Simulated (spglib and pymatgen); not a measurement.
# Rb$_{2}$Te: a form to analyse

An unreduced description of a crystal follows.

```yaml
crystal:
  lattice:
    - [6.71951, -0.96892, 6.05899]
    - [-3.41077, -10.33813, 2.12938]
    - [10.04876, -2.89112, 2.05942]
  atoms:
    - { symbol: Rb, position: [0.33787, 0.32354, 0.02358] }
    - { symbol: Rb, position: [0.45509, 0.72083, 0.02358] }
    - { symbol: Rb, position: [0.51543, 0.22083, 0.52358] }
    - { symbol: Rb, position: [0.63265, 0.82354, 0.52358] }
    - { symbol: Rb, position: [0.13265, 0.46584, 0.52358] }
    - { symbol: Rb, position: [0.01543, 0.06855, 0.52358] }
    - { symbol: Rb, position: [0.83787, 0.96584, 0.02358] }
    - { symbol: Rb, position: [0.95509, 0.56855, 0.02358] }
    - { symbol: Te, position: [0.23367, 0.77734, 0.52358] }
    - { symbol: Te, position: [0.73367, 0.51204, 0.52358] }
    - { symbol: Te, position: [0.73685, 0.27734, 0.02358] }
    - { symbol: Te, position: [0.23685, 0.01204, 0.02358] }
```

### Question
What is the symmetry of this crystal? Give space group, standard cell and sites.

### Answer
Orthorhombic, point group mmm, Pearson symbol oP12; the primitive cell holds 12 atoms. Sites, in one of the equivalent choices of origin:

Space group Pnma (No. 62); a = 9.0996 Å, b = 5.5476 Å, c = 11.0925 Å, α = 90.00°, β = 90.00°, γ = 90.00°

```tsv
atom	site	symmetry	x	y	z
Rb	4c	.m.	0.0302	0.2500	0.8261
Rb	4c	.m.	0.1474	0.2500	0.4288
Te	4c	.m.	0.2484	0.2500	0.1174
```

Coordinates from mp-1397 of the Materials Project (computed, not measured). By spglib and pymatgen, symprec 0.01 Å.
